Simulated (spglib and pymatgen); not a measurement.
Total pair distribution g(r) of the ideal crystal, all pairs weighted alike, broadened by a Gaussian of σ = 0.08 Å:

(r (Å), g(r)): (2.4, 0.00); (2.5, 0.01); (2.6, 0.19); (2.7, 1.09); (2.8, 1.35); (2.9, 0.40); (3.0, 0.57); (3.1, 2.22); (3.2, 3.45); (3.3, 2.35); (3.4, 0.90); (3.5, 0.48); (3.6, 0.65); (3.7, 1.02); (3.8, 1.61); (3.9, 1.55); (4.0, 1.31); (4.1, 0.75); (4.2, 0.55); (4.3, 0.97); (4.4, 1.42); (4.5, 1.52); (4.6, 1.57); (4.7, 1.20); (4.8, 0.74); (4.9, 0.52); (5.0, 0.54); (5.1, 0.76); (5.2, 0.85); (5.3, 0.75); (5.4, 0.68); (5.5, 0.62); (5.6, 0.54); (5.7, 0.73); (5.8, 1.21); (5.9, 1.13); (6.0, 1.02)

Task: Which structure gives this pair distribution?
A) Sn3Te3Ir2, R-3, hexagonal axes (No. 148), a = b = 13.3926 Å, c = 16.4314 Å, α = β = 90.00°, γ = 120.00°
B) Ba2SnTe5, Pnma (No. 62), a = 6.9714 Å, b = 24.6183 Å, c = 7.0726 Å, α = β = γ = 90.00°
C) Na4SnTe4, P2₁2₁2₁ (No. 19), a = 8.6548 Å, b = 8.8189 Å, c = 15.3382 Å, α = β = γ = 90.00°
D) Co2(SnTe)3, R-3, hexagonal axes (No. 148), a = b = 12.9224 Å, c = 15.7990 Å, α = β = 90.00°, γ = 120.00°

Result: C, Na4SnTe4, P2₁2₁2₁ (No. 19), a = 8.6548 Å, b = 8.8189 Å, c = 15.3382 Å, α = β = γ = 90.00°

Other candidates: Ba2SnTe5, DFT-relaxed, Materials Project mp-583630; Sn3Te3Ir2, DFT-relaxed, Materials Project mp-5142; Co2(SnTe)3, DFT-relaxed, Materials Project mp-866481.

The structure is the DFT-relaxed one (GGA, GGA+U or r2SCAN) of Materials Project entry mp-28108. Analysis: spglib and pymatgen, 0.01 Å.
